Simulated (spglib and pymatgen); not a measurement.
Input:

```
BaZn13
1.0
    0.00000     6.10550     6.10550
    6.10550     0.00000     6.10550
    6.10550     6.10550     0.00000
Ba Zn
2 26
Cartesian
  3.05275   3.05275   3.05275
  9.15826   9.15826   9.15826
  8.28639   4.64470   6.10550
  3.92462   7.56631   6.10550
  7.56631   2.18089   6.10550
  4.64470  10.03012   6.10550
  8.28639   7.56631   6.10550
  3.92462   4.64470   6.10550
  7.56631  10.03012   6.10550
  4.64470   2.18089   6.10550
  6.10550   8.28639   4.64470
  6.10551   3.92462   7.56631
  6.10550   7.56631   2.18089
  6.10550   4.64470  10.03012
  6.10550   8.28639   7.56631
  6.10550   3.92462   4.64470
  6.10550   7.56631  10.03012
  6.10550   4.64470   2.18089
  4.64470   6.10550   8.28639
  7.56631   6.10550   3.92462
  2.18089   6.10550   7.56631
 10.03012   6.10550   4.64470
  7.56631   6.10551   8.28639
  4.64470   6.10550   3.92462
 10.03012   6.10550   7.56631
  2.18089   6.10550   4.64470
  0.00000   0.00000   0.00000
  6.10550   6.10550   6.10550
```

Problem. Determine the space group and list the independent atoms.

Solution. Cubic, point group m-3m, Pearson symbol cF112; the primitive cell holds 28 atoms. Sites, in one of the equivalent choices of origin:

Space group Fm-3c (No. 226); a = 12.211 Å, b = 12.211 Å, c = 12.211 Å, α = 90.00°, β = 90.00°, γ = 90.00°

```tsv
atom	site	symmetry	x	y	z
Ba	8a	432	0.2500	0.2500	0.2500
Zn	96i	m..	0.0000	0.1786	0.1196
Zn	8b	m-3.	0.0000	0.0000	0.0000
```

Coordinates from mp-672225 of the Materials Project (computed, not measured). (spglib and pymatgen; tolerance 0.01 Å.)
